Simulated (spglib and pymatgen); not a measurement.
Space group P6₃/mmc (No. 194); a = b = 9.9187 Å, c = 3.5243 Å, α = β = 90.00°, γ = 120.00°

```json
[
 {"atom": "Sc", "site": "2d", "symmetry": "-6m2", "x": "0.6667", "y": "0.3333", "z": "0.2500"},
 {"atom": "Br", "site": "6h", "symmetry": "mm2", "x": "0.2159", "y": "0.4319", "z": "0.2500"}
]
```

**Question.** What layers does a cut along (001) meet, and what is the surface unit cell?

**Answer.** Surface mesh 9.919 Å × 9.919 Å, angle 120.0°, area 85.20 Å². The stacking repeats (up to a lateral shift) every 3.524 Å. Layers (atoms within 0.1 Å grouped), per mesh:

```
layer  height (Å)   atoms  formal charge  gap to next (Å)
-----  ----------  ------  -------------  ---------------
1            0.00  Br3 Sc              0             1.76
2            1.76  Br3 Sc              0             1.76
```

With formal charges Sc +3, Br -1: every layer is neutral, Tasker type I (non-polar).

Coordinates from mp-1186984 of the Materials Project (computed, not measured). Analysis: spglib and pymatgen, 0.01 Å.
